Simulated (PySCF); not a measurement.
Gas-phase reaction: 2 (CH₃)₂Si + SiH₃ + SiH = 4 CH₃SiH

Method: PySCF energies plus ideal-gas RRHO corrections (1 bar). † marks an energy on the PBE0/def2-TZVP geometry and frequencies; other levels use their own. MP2 and CCSD(T) freeze the core. Open shells (unrestricted): SiH₃ (multiplicity 2), SiH (multiplicity 2, electronic degeneracy 4); the rest are closed-shell singlets. Spin-orbit splitting is ignored; it lowers the true energy and changes the entropy of SiH. No R ln 2 is added for the mirror-image form of (CH₃)₂Si. (CH₃)₂Si, CH₃SiH: computed as isolated molecules; such fragments, hydroxides, amides, oligomers or adducts are transient or little studied in the gas. MP2 isn't extrapolated to the basis-set limit; its ΔH°(298 K) is 2.9 kJ in def2-SVP and -5.4 kJ in def2-TZVPP. CCSD(T) isn't extrapolated to the basis-set limit; its ΔH°(298 K) is -15.2 kJ in def2-SVP and -19.1 kJ in def2-TZVPP. The harmonic model lacks anharmonicity and excited electronic states, which grow with temperature; levels with a mode under 35 cm⁻¹ are left out. Internal rotation in (CH₃)₂Si, CH₃SiH is treated as a harmonic vibration of one conformer, which makes the entropy rough. Warning, large T1 diagnostic: SiH (CCSD(T)/def2-TZVPP†).

ΔH° and ΔS° at 298 K: CCSD(T)/def2-TZVPP† -19 kJ, 35 J/K; M06-2X/def2-TZVP† -20 kJ, 35 J/K; MP2/def2-SVP† 3 kJ, 35 J/K; PBE/def2-SVP -11 kJ, 41 J/K; PBE0/def2-TZVP -2 kJ, 35 J/K.

Task: With the heat capacities included, give log10 K (1 bar) at 600, 1000, 1400, 1800, 2500 K from CCSD(T)/def2-TZVPP†, M06-2X/def2-TZVP†, MP2/def2-SVP†, PBE/def2-SVP, PBE0/def2-TZVP.

Result: 
```
T (K)  CCSD(T)/def2-TZVPP†  M06-2X/def2-TZVP†  MP2/def2-SVP†  PBE/def2-SVP  PBE0/def2-TZVP
-----  -------------------  -----------------  -------------  ------------  --------------
600                    3.4                3.6            1.5           3.1             2.0
1000                   2.7                2.8            1.6           2.6             1.8
1400                   2.4                2.4            1.6           2.4             1.7
1800                   2.2                2.2            1.5           2.3             1.7
2500                   2.0                2.0            1.5           2.1             1.6
```
